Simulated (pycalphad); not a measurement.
# Effect of Fe content in Al-Fe

All values are pycalphad results on the COST 507 light-alloy database (1999) (1 atm), not direct measurements. The database dates from 1999; later assessments differ in places, in temperatures and in the compounds included. Phase fractions are per mole of atoms.

```json
[
 {"alloy": "Al-0.2481Fe (wt.%)", "liquidus (°C)": "660", "first solid": "fcc", "solidus (°C)": "654", "phases at 652 °C": "fcc 1.00, AL13FE4 under 0.01"},
 {"alloy": "Al-1.009Fe (wt.%)", "liquidus (°C)": "657", "first solid": "fcc", "solidus (°C)": "654", "phases at 652 °C": "fcc 0.98, AL13FE4 0.02"},
 {"alloy": "Al-1.499Fe (wt.%)", "liquidus (°C)": "655", "first solid": "fcc", "solidus (°C)": "654", "phases at 652 °C": "fcc 0.97, AL13FE4 0.03"},
 {"alloy": "Al-2.007Fe (wt.%)", "liquidus (°C)": "664", "first solid": "AL13FE4", "solidus (°C)": "654", "phases at 652 °C": "fcc 0.96, AL13FE4 0.04"}
]
```

Database names, with the compositions (at.%) that they take in these runs: AL13FE4: Al 76 Fe 24.
